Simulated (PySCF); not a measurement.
Gas-phase reaction: 2 (CH3)3SiF → vinylsilane + Si(CH3)4 + 2 F

Computed with PySCF (xtb for GFN2) and rigid-rotor harmonic-oscillator thermochemistry at 1 bar. † marks an energy on the PBE0/def2-TZVP geometry and frequencies; other levels use their own. MP2 and CCSD(T) freeze the core. 6-31G* has spherical d functions here. Open shells (unrestricted): F (multiplicity 2); the rest are closed-shell singlets. GFN2 has no spin-polarisation term. Spin-orbit splitting is ignored; it lowers the true energy and changes the entropy of F. B3LYP is the form with VWN-RPA correlation. MP2 isn't extrapolated to the basis-set limit. CCSD(T) isn't extrapolated to the basis-set limit.

```
level              ΔH°(298 K), kJ
-----------------  --------------
B3LYP/6-31G*                 1145
B3LYP/def2-TZVP†             1136
CCSD(T)/def2-SVP†            1059
GFN2-xTB                      ___
HF/def2-TZVP†                 ___
MP2/def2-SVP†                 ___
MP2/def2-TZVPP†              1211
PBE0/def2-SVP†               1126
PBE0/def2-TZVP               1149
LDA/def2-TZVP†                ___
```

Complete the blanks.


- GFN2-xTB, ΔH°(298 K), kJ: 999
- HF/def2-TZVP†, ΔH°(298 K), kJ: 895
- MP2/def2-SVP†, ΔH°(298 K), kJ: 1129
- LDA/def2-TZVP†, ΔH°(298 K), kJ: 1350
